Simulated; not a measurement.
**P on Zr(0001): change of the work function**

How does P on the fcc site change the work function of Zr(0001) as the layer fills?

Calculated with an electronic-structure code; plane-wave DFT, PBE, built-in PAW.

This is a report of a sequence of runs, with most program output left out.

## (1) The structure

The cell holds 4 atoms: 4 Zr. Its edges and angles: a = 3.230 Å, b = 3.230 Å, c = 25.718 Å, α = 90.0°, β = 90.0°, γ = 60.0°. Vacuum lies along c.

## (2) The clean slab

The bare slab comes first, as the zero from which every change is counted. The two lowest layers are held at bulk places and the upper ones relax. The dipole correction removes the false field that a one-sided slab makes across the periodic vacuum, so each face gets a flat vacuum level of its own.

input.yaml reads:

```yaml
crystal:
  lattice:
    - [3.23, 0.0, 0.0]
    - [1.615, 2.7972620542, 0.0]
    - [0.0, 0.0, 25.718085]
  atoms:
    - { symbol: Zr, position: [0.6666666667, 0.6666666667, 0.3499482951] }
    - { symbol: Zr, position: [0.0, 0.0, 0.449982765] }
    - { symbol: Zr, position: [0.6666666667, 0.6666666667, 0.550017235] }
    - { symbol: Zr, position: [0.0, 0.0, 0.6500517049] }
kpoints:
  mp_grid: { grid: [12, 12, 1] }
hamiltonian:
  xc: pbe
scf:
  occupations: { method: fermi_dirac, width: 0.1 }
  convergence: { dr2_threshold: 1.0e-08 }
efield:
  axis: 3
  dipole_correction: true
  ramp_position: 0.97
  ramp_width: 0.06
relax:
  f_tol: 0.02
  max_steps: 60
  constraints: [{ sites: [0, 1] }]
output:
  write_potential: true
  write_density: true
  volumetric_format: npy
```

Started as:

```sh
$ dft run input.yaml --threads 4 --pin off --max-ram 16384MiB --backend cpu --events-out ev --progress --plain --runs-dir out
```

Elapsed: 10 s, on 4 threads of Arm Neoverse V2, shared host; peak memory 0.57 GiB.

Relaxation path:

```tsv
step	energy less that of the first step (eV)	largest force component (eV/Å)
1	0.0000	0.6086
2	-0.0225	0.4689
3	-0.0383	0.0532
4	-0.0387	0.0081
```

The run keeps the 6 symmetry operations that it works with, so distortions that break them were not tested.

The atoms that moved most (Å):

```tsv
atom	dx	dy	dz	length
Zr3	0.000	0.000	0.100	0.100
Zr4	0.000	0.000	-0.033	0.033
```

The relaxed structure:

```xyz
4
Lattice="3.2300 0.0000 0.0000 1.6150 2.7973 0.0000 0.0000 0.0000 25.7181" Properties=species:S:1:pos:R:3
Zr    3.2300    1.8648    9.0000
Zr    0.0000    0.0000   11.5727
Zr    3.2300    1.8648   14.2450
Zr    0.0000    0.0000   16.6846
```

Numbers from this step:

| Property | Result |
| --- | --- |
| energy at zero smearing | -16733.4762 eV |
| work function, upper face | 4.165 eV |
| dipole along the normal | 7.18e-4 e·Å |

Running mean over 2.573 Å of the planar mean; the ramp of the sawtooth is left out. Table of electron's electrostatic potential energy less the Fermi level by z:

z (Å), electron's electrostatic potential energy less the Fermi level (eV) and a bar from the least value:
```
      3.5       4.18 ##############################
      4.0       4.18 ##############################
      4.5       4.17 ##############################
      5.0       4.15 ##############################
      5.5       4.09 ##############################
      6.0       3.92 #############################
      6.5       3.43 ############################
      7.0       2.15 #########################
      7.5      -1.01 ##################
      8.0      -5.14 #########
      8.5      -7.74 ####
      9.0      -8.45 ##
      9.5      -8.43 ##
     10.0      -8.32 ##
     10.5      -8.28 ##
     11.0      -8.29 ##
     11.5      -8.29 ##
     12.0      -8.16 ###
     12.5      -7.78 ###
     13.0      -7.60 ####
     13.5      -7.92 ###
     14.0      -8.25 ##
     14.5      -8.50 ##
     15.0      -9.02 #
     15.5      -9.34 
     16.0      -9.04 #
     16.5      -8.65 ##
     17.0      -8.19 ###
     17.5      -6.36 #######
     18.0      -2.56 ###############
     18.5       1.19 #######################
     19.0       3.09 ############################
     19.5       3.78 #############################
     20.0       4.03 ##############################
     20.5       4.12 ##############################
     21.0       4.15 ##############################
     21.5       4.16 ##############################
     22.0       4.16 ##############################
     22.5       4.16 ##############################
```

The relaxation took 4 steps and lowered the energy by 0.039 eV; the largest force on the free atoms ends at 0.0081 eV/Å.

The work function of the upper face is 4.17 eV.

## (3) The covered slab, k-mesh 4×4×1, coverage 0.111 ML

System of this step: P/Zr(0001). The cell holds 37 atoms: 36 Zr and 1 P. Its edges and angles: a = 9.690 Å, b = 9.690 Å, c = 27.912 Å, α = 90.0°, β = 90.0°, γ = 60.0°. Vacuum lies along c.

The clean slab as it ended is repeated in the plane and the adsorbate is set on one face; the cell's size fixes the coverage, and the k-mesh shrinks with it to keep the sampling density about even. Adsorbate and upper layers relax, since the dipole depends on the height.

input.yaml reads:

```yaml
crystal:
  lattice:
    - [9.69, 0.0, 0.0]
    - [4.845, 8.3917861626, 0.0]
    - [0.0, 0.0, 27.9115107445]
  atoms:
    - { symbol: Zr, position: [0.2222222222, 0.2222222222, 0.3224476125] }
    - { symbol: Zr, position: [0.0, 0.0, 0.4146208747] }
    - { symbol: Zr, position: [0.2222222222, 0.2222222222, 0.5103614465] }
    - { symbol: Zr, position: [0.0, 0.0, 0.5977682269] }
    - { symbol: Zr, position: [0.2222222222, 0.5555555556, 0.3224476125] }
    - { symbol: Zr, position: [0.0, 0.3333333333, 0.4146208747] }
    - { symbol: Zr, position: [0.2222222222, 0.5555555556, 0.5103614465] }
    - { symbol: Zr, position: [0.0, 0.3333333333, 0.5977682269] }
[... 25 atom lines left out ...]
    - { symbol: Zr, position: [0.6666666667, 0.6666666667, 0.4146208747] }
    - { symbol: Zr, position: [0.8888888889, 0.8888888889, 0.5103614465] }
    - { symbol: Zr, position: [0.6666666667, 0.6666666667, 0.5977682269] }
    - { symbol: P, position: [0.1111111111, 0.1111111111, 0.6775523875] }
kpoints:
  mp_grid: { grid: [4, 4, 1] }
hamiltonian:
  xc: pbe
scf:
  occupations: { method: fermi_dirac, width: 0.1 }
  convergence: { dr2_threshold: 1.0e-08 }
efield:
  axis: 3
  dipole_correction: true
  ramp_position: 0.97
  ramp_width: 0.06
relax:
  f_tol: 0.02
  max_steps: 60
  constraints:
    - { sites: [0, 1, 4, 5, 8, 9, 12, 13, 16, 17, 20, 21, 24, 25, 28, 29, 32, 33] }
output:
  write_potential: true
  write_density: true
  volumetric_format: npy
```

The job ended after 12 min (4 threads; peak memory 9.6 GiB).

Relaxation path:

```tsv
step	energy less that of the first step (eV)	largest force component (eV/Å)
1	0.0000	2.9413
2	-0.6680	1.8335
3	-0.9141	0.3350
4	-0.9426	0.3667
5	-0.9646	0.0307
6	-0.9661	0.0370
7	-0.9674	0.0119
```

The run keeps the 6 symmetry operations that it works with, so distortions that break them were not tested.

The atoms that moved most (Å):

```tsv
atom	dx	dy	dz	length
P37	0.000	0.000	-0.530	0.530
Zr4	-0.061	-0.035	0.039	0.081
Zr16	0.061	-0.035	0.039	0.081
Zr8	0.000	0.071	0.039	0.081
Zr35	-0.018	-0.010	-0.053	0.057
Zr23	0.018	-0.010	-0.053	0.057
Zr31	0.000	0.020	-0.053	0.057
Zr32	-0.025	0.014	0.043	0.051
```

Final coordinates:

```xyz
37
Lattice="9.6900 0.0000 0.0000 4.8450 8.3918 0.0000 0.0000 0.0000 27.9115" Properties=species:S:1:pos:R:3
Zr    3.2300    1.8648    9.0000
Zr    0.0000    0.0000   11.5727
Zr    3.2320    1.8660   14.2658
Zr   -0.0612   -0.0353   16.7239
Zr    4.8450    4.6621    9.0000
Zr    1.6150    2.7973   11.5727
Zr    4.8355    4.6676   14.2562
Zr    1.6150    2.8680   16.7239
Zr    6.4600    7.4594    9.0000
Zr    3.2300    5.5945   11.5727
Zr    6.4600    7.4571   14.2658
Zr    3.2210    5.5997   16.6758
Zr    6.4600    1.8648    9.0000
Zr    3.2300    0.0000   11.5727
Zr    6.4600    1.8539   14.2562
Zr    3.2912   -0.0353   16.7239
Zr    8.0750    4.6621    9.0000
Zr    4.8450    2.7973   11.5727
Zr    8.0845    4.6676   14.2562
Zr    4.8696    2.8115   16.7273
Zr    9.6900    7.4594    9.0000
Zr    6.4600    5.5945   11.5727
Zr    9.7077    7.4491   14.1918
Zr    6.4600    5.5661   16.7273
Zr    9.6900    1.8648    9.0000
Zr    6.4600    0.0000   11.5727
Zr    9.6880    1.8660   14.2658
Zr    6.4600   -0.0104   16.6758
Zr   11.3050    4.6621    9.0000
Zr    8.0750    2.7973   11.5727
Zr   11.3050    4.6825   14.1918
Zr    8.0504    2.8115   16.7273
Zr   12.9200    7.4594    9.0000
Zr    9.6900    5.5945   11.5727
Zr   12.9023    7.4491   14.1918
Zr    9.6990    5.5997   16.6758
P     1.6150    0.9324   18.3814
```

This step gave:

- energy at zero smearing: -151358.9744 eV
- work function, upper face: 4.424 eV
- work function, lower face: 4.175 eV
- dipole along the normal: -0.1119 e·Å
- step between the vacuum levels: 0.2490 eV

Running mean over 2.573 Å of the planar mean; the ramp of the sawtooth is left out. The electron's electrostatic potential energy less the Fermi level by z:

```tsv
z (Å)	electron's electrostatic potential energy less the Fermi level (eV)
3.5	4.17
4.0	4.17
4.5	4.16
5.0	4.14
5.5	4.09
6.0	3.91
6.5	3.43
7.0	2.13
7.5	-1.01
8.0	-5.14
8.5	-7.74
9.0	-8.45
9.5	-8.43
10.0	-8.32
10.5	-8.28
11.0	-8.29
11.5	-8.29
12.0	-8.17
12.5	-7.82
13.0	-7.66
13.5	-7.94
14.0	-8.23
14.5	-8.44
15.0	-8.82
15.5	-9.07
16.0	-8.86
16.5	-8.63
17.0	-8.45
17.5	-7.00
18.0	-3.39
18.5	0.427
19.0	2.46
19.5	3.44
20.0	4.03
20.5	4.31
21.0	4.39
21.5	4.42
22.0	4.42
22.5	4.42
23.0	4.42
23.5	4.42
24.0	4.42
24.5	4.42
```

The relaxation took 7 steps and lowered the energy by 0.97 eV; the largest force on the free atoms ends at 0.012 eV/Å.

The covered face has 4.42 eV, +0.26 eV against the clean one; the bare back face has moved by -0.01 eV, a measure of how thin the slab is.

## (4) The covered slab, k-mesh 6×6×1, coverage 0.25 ML

System of this step: P/Zr(0001). The cell holds 17 atoms: 16 Zr and 1 P. Cell: a = 6.460 Å, b = 6.460 Å, c = 27.912 Å, α = 90.0°, β = 90.0°, γ = 60.0°. Vacuum lies along c.

Another coverage, to see how the dipoles act on each other as their distance changes.

input.yaml reads:

```yaml
crystal:
  lattice:
    - [6.46, 0.0, 0.0]
    - [3.23, 5.5945241084, 0.0]
    - [0.0, 0.0, 27.9115107445]
  atoms:
    - { symbol: Zr, position: [0.3333333333, 0.3333333333, 0.3224476125] }
    - { symbol: Zr, position: [0.0, 0.0, 0.4146208747] }
    - { symbol: Zr, position: [0.3333333333, 0.3333333333, 0.5103614465] }
    - { symbol: Zr, position: [0.0, 0.0, 0.5977682269] }
    - { symbol: Zr, position: [0.3333333333, 0.8333333333, 0.3224476125] }
    - { symbol: Zr, position: [0.0, 0.5, 0.4146208747] }
    - { symbol: Zr, position: [0.3333333333, 0.8333333333, 0.5103614465] }
    - { symbol: Zr, position: [0.0, 0.5, 0.5977682269] }
    - { symbol: Zr, position: [0.8333333333, 0.3333333333, 0.3224476125] }
    - { symbol: Zr, position: [0.5, 0.0, 0.4146208747] }
    - { symbol: Zr, position: [0.8333333333, 0.3333333333, 0.5103614465] }
    - { symbol: Zr, position: [0.5, 0.0, 0.5977682269] }
    - { symbol: Zr, position: [0.8333333333, 0.8333333333, 0.3224476125] }
    - { symbol: Zr, position: [0.5, 0.5, 0.4146208747] }
    - { symbol: Zr, position: [0.8333333333, 0.8333333333, 0.5103614465] }
    - { symbol: Zr, position: [0.5, 0.5, 0.5977682269] }
    - { symbol: P, position: [0.1666666667, 0.1666666667, 0.6775523875] }
kpoints:
  mp_grid: { grid: [6, 6, 1] }
hamiltonian:
  xc: pbe
scf:
  occupations: { method: fermi_dirac, width: 0.1 }
  convergence: { dr2_threshold: 1.0e-08 }
efield:
  axis: 3
  dipole_correction: true
  ramp_position: 0.97
  ramp_width: 0.06
relax:
  f_tol: 0.02
  max_steps: 60
  constraints: [{ sites: [0, 1, 4, 5, 8, 9, 12, 13] }]
output:
  dos: { projected: true, e_range: [-8, 4] }
  write_potential: true
  write_density: true
  volumetric_format: npy
  elf: true
```

It took 2 min on 4 threads; peak memory 2.9 GiB; 8.1 min of CPU time.

The steps of the relaxation:

```tsv
step	energy less that of the first step (eV)	largest force component (eV/Å)
1	0.0000	2.9140
2	-0.6581	1.6925
3	-0.8613	0.2450
4	-0.8574	0.5523
5	-0.8879	0.0592
6	-0.8917	0.0043
```

Relaxation step 4 was tried and not accepted.

The run keeps the 6 symmetry operations that it works with, so distortions that break them were not tested.

The atoms that moved most (Å):

```tsv
atom	dx	dy	dz	length
P17	0.000	0.000	-0.489	0.489
Zr16	0.000	0.000	0.101	0.101
Zr15	0.000	0.000	-0.086	0.086
Zr8	0.000	0.036	0.031	0.047
Zr12	0.031	-0.018	0.031	0.047
Zr4	-0.031	-0.018	0.031	0.047
Zr3	0.019	0.011	0.006	0.023
Zr11	-0.019	0.011	0.006	0.023
```

The relaxed structure:

```
Zr P
1.0
     6.46000    0.00000    0.00000
     3.23000    5.59452    0.00000
     0.00000    0.00000   27.91151
Zr P
16 1
Cartesian
  3.2300 1.8648 9.0000
  0.0000 0.0000 11.5727
  3.2492 1.8759 14.2510
  -0.0310 -0.0179 16.7153
  4.8450 4.6621 9.0000
  1.6150 2.7973 11.5727
  4.8450 4.6400 14.2510
  1.6150 2.8331 16.7153
  6.4600 1.8648 9.0000
  3.2300 0.0000 11.5727
  6.4408 1.8759 14.2510
  3.2610 -0.0179 16.7153
  8.0750 4.6621 9.0000
  4.8450 2.7973 11.5727
  8.0750 4.6621 14.1587
  4.8450 2.7973 16.7857
  1.6150 0.9324 18.4225
```

This step gave:

```yaml
energy_at_zero_smearing: -67691.5201 eV
work_function_upper_face: 4.820 eV
work_function_lower_face: 4.178 eV
dipole_along_the_normal: -0.1282 e·Å
step_between_the_vacuum_levels: 0.6421 eV
```

The density of states has structure finer than the step of the table below, so its rows give means over 0.25 eV, whole bins alone (the curve runs from -8 to 1.05 eV). Peaks (eV: height): -1.350: 40.9, -0.780: 84.7, -0.510: 44.5, 0.060: 53.9, 0.240: 39.4, 0.930: 53.2, 0.990: 40.4.

Density of states against energy, zero at the Fermi level; means over each step:

```tsv
energy (eV)	density of states (states/eV a cell)
-5.50	0
-5.25	0.0298
-5.00	1.04
-4.75	1.19
-4.50	1.27
-4.25	1.78
-4.00	3.58
-3.75	2.90
-3.50	2.89
-3.25	6.12
-3.00	6.89
-2.75	16.5
-2.50	20.1
-2.25	19.2
-2.00	19.7
-1.75	18.9
-1.50	20.7
-1.25	18.8
-1.00	21.7
-0.75	27.3
-0.50	23.7
-0.25	20.3
0.00	29.0
0.25	31.4
0.50	26.1
0.75	25.1
```

Projected DOS per atom over height of the atomic layer and energy from the Fermi level. Layers: Zr4 Zr4 Zr4 Zr4 P from below.

Values in states/eV, 22 rows by 5 columns, each cell a mean:
```
1.93 1.85 1.78 1.80 0.30
2.23 1.37 1.19 1.56 0.30
2.14 1.14 1.23 1.72 0.37
1.61 1.01 1.08 1.22 0.67
1.50 1.55 1.51 1.25 0.55
1.40 1.22 1.19 1.03 0.74
0.95 0.93 1.18 1.41 1.57
1.18 1.53 1.29 0.79 1.11
0.94 1.26 1.12 0.97 2.26
0.45 0.65 0.77 0.96 1.57
0.30 0.34 0.33 0.37 0.39
0.18 0.16 0.18 0.19 0.16
0.16 0.19 0.23 0.13 0.08
0.05 0.12 0.11 0.03 0.02
0.05 0.11 0.10 0.02 0.01
0.00 0.00 0.00 0.00 0.00
0.00 0.00 0.00 0.00 0.00
0.00 0.00 0.00 0.00 0.00
0.00 0.00 0.00 0.00 0.00
0.00 0.00 0.00 0.00 0.00
0.00 0.00 0.00 0.00 0.00
0.00 0.00 0.00 0.00 0.00
```
Columns: height of the atomic layer (Å) from 9 to 18.4 (not evenly spaced); rows upwards: energy from the Fermi level (eV) from -7.96 to 1.04.

ELF in the ca plane at fractional y = 0.000, with atoms of Zr within 0.2 Å of it. It is the smooth field of the valence electrons, not physical close to the nuclei.

Ten even steps from '0' (0.00) to '9' (0.85), each cell a mean:
```
75268578425667762596595101110000000000000000
44237885223323342278873000000000000000000000
22322332232122123223322111000000000000000000
12443223431244213422234432100000000000000000
12443223431244213422234432100000000000000000
23322332232122223223432111000000000000000000
44237885224333442278873000000000000000000000
75268578425667762585595101110000000000000000
75278258426778872584495123432100000000000000
54248887325545663388883367764210000000000000
23224663233222233235533689986421000000000000
12332222332133223321237999997531000000000000
12453223542244213432358999998531000000000000
12332222332133223321237999997531000000000000
23224663133222233235533699986421000000000000
54248887325545663388883367764210000000000000
75278248526778872583396123432100000000000000
```
Columns run along c (16.0 Å, from fractional 0.34 to 0.92 of the cell), rows up along a (6.5 Å). Atoms in or near the plane, at fractional coordinates: Zr at (0.41, 0.00), Zr at (0.60, 0.00), Zr at (0.41, 0.50), Zr at (0.60, 0.51).

Electrostatic potential energy in the ca plane at fractional y = 0.000, with atoms of Zr within 0.2 Å of it. With pseudopotentials it is smooth inside the atoms' cores, unlike the true potential.

Ten even steps from '0' (-63 eV) to '9' (7 eV), each cell a mean:
```
99851003789999998610016899999999999999999999
99875336899989999752257999999999999999999999
89988778999888899887788999999999999999999999
89999999998777889998899999999999999999999999
89999999998777889998899999999999999999999999
89988778999888899887788999999999999999999999
99875236899999999752257999999999999999999999
99851003789999998620016899999999999999999999
99850002789999998610016899999999999999999999
99863014799999998731147899999999999999999999
99987567899988899876678999999999999999999999
89998889999877889998899888999999999999999999
89999999999877789999999888999999999999999999
89998889999877889998899888999999999999999999
99987567899988899876678999999999999999999999
99863014799999998731147899999999999999999999
99850002689999998610016899999999999999999999
```
Columns run along c (16.0 Å, from fractional 0.34 to 0.92 of the cell; values clipped at the 3rd and 97th percentile), rows up along a (6.5 Å). Atoms in or near the plane, at fractional coordinates: Zr at (0.41, 0.00), Zr at (0.60, 0.00), Zr at (0.41, 0.50), Zr at (0.60, 0.51).

Valence density in the ca plane at fractional y = 0.000, with atoms of Zr within 0.2 Å of it. It is the smooth field of the valence electrons, not physical close to the nuclei.

Values in e/Å³, 9 rows by 16 columns, each cell a mean:
```
0.2 1.8 2.4 0.2 0.2 0.2 1.4 2.9 0.3 0.0 0.0 0.0 0.0 0.0 0.0 0.0
0.2 0.3 0.3 0.2 0.4 0.2 0.2 0.4 0.1 0.0 0.0 0.0 0.0 0.0 0.0 0.0
0.2 0.2 0.2 0.2 0.5 0.3 0.2 0.2 0.1 0.0 0.0 0.0 0.0 0.0 0.0 0.0
0.2 1.3 1.9 0.2 0.2 0.2 1.0 2.3 0.2 0.0 0.0 0.0 0.0 0.0 0.0 0.0
0.2 2.4 3.1 0.3 0.2 0.2 1.8 3.4 0.4 0.0 0.0 0.0 0.0 0.0 0.0 0.0
0.2 0.8 1.1 0.2 0.2 0.2 0.5 1.2 0.3 0.2 0.0 0.0 0.0 0.0 0.0 0.0
0.2 0.2 0.2 0.2 0.5 0.3 0.2 0.2 0.4 0.3 0.0 0.0 0.0 0.0 0.0 0.0
0.2 0.5 0.7 0.2 0.3 0.2 0.3 0.7 0.3 0.2 0.0 0.0 0.0 0.0 0.0 0.0
0.2 2.2 2.9 0.3 0.2 0.2 1.6 3.2 0.4 0.1 0.0 0.0 0.0 0.0 0.0 0.0
```
Columns run along c (16.0 Å, from fractional 0.34 to 0.92 of the cell), rows up along a (6.5 Å). Atoms in or near the plane, at fractional coordinates: Zr at (0.41, 0.00), Zr at (0.60, 0.00), Zr at (0.41, 0.50), Zr at (0.60, 0.51).

The relaxation took 6 steps and lowered the energy by 0.89 eV; the largest force on the free atoms ends at 0.0043 eV/Å.

By hand: a sheet of dipoles makes a step −p/(ε₀A) in the electron's potential. With e/ε₀ = 180.95 V·Å, p = -0.1282 e·Å and A = 36.14 Å², that is −180.95 × (-0.1282) / 36.14 = +0.642 eV, and the two vacuum levels of the run differ by +0.642 eV.

The covered face has 4.82 eV, +0.66 eV against the clean one; the bare back face has moved by -0.00 eV, a measure of how thin the slab is.

(Continued in part 2 of 2.)

[Logs are printed without paths, hosts, clocks, repeated set-up lines and the standing remarks that a program may print on its own settings, such as how far it seeks lower states.]

[Hosts, paths, dates, database ids (printed as entryN), source tags and the programs' standing remarks are cut or masked in the printed files.]

[Maps of the electrostatic potential energy from the program leave out the sawtooth potential of an applied field or a dipole correction, so their vacuum need not be flat; planar profiles and work functions include it.]
